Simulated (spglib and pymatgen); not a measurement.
# Y₃InC in Pm-3m

Space group Pm-3m (No. 221); a = b = c = 4.9183 Å, α = β = γ = 90.00°

```tsv
atom	site	symmetry	x	y	z
Y	3c	4/mm.m	0.0000	0.5000	0.5000
In	1a	m-3m	0.0000	0.0000	0.0000
C	1b	m-3m	0.5000	0.5000	0.5000
```

Q: List all atoms of the conventional cell.

A: 5 atoms, in fractional coordinates:

| atom | x | y | z |
|---|---|---|---|
| Y | 0.0000 | 0.5000 | 0.5000 |
| Y | 0.5000 | 0.0000 | 0.5000 |
| Y | 0.5000 | 0.5000 | 0.0000 |
| In | 0.0000 | 0.0000 | 0.0000 |
| C | 0.5000 | 0.5000 | 0.5000 |

Structure: Materials Project mp-19817, relaxed with DFT. (spglib and pymatgen; tolerance 0.01 Å.)
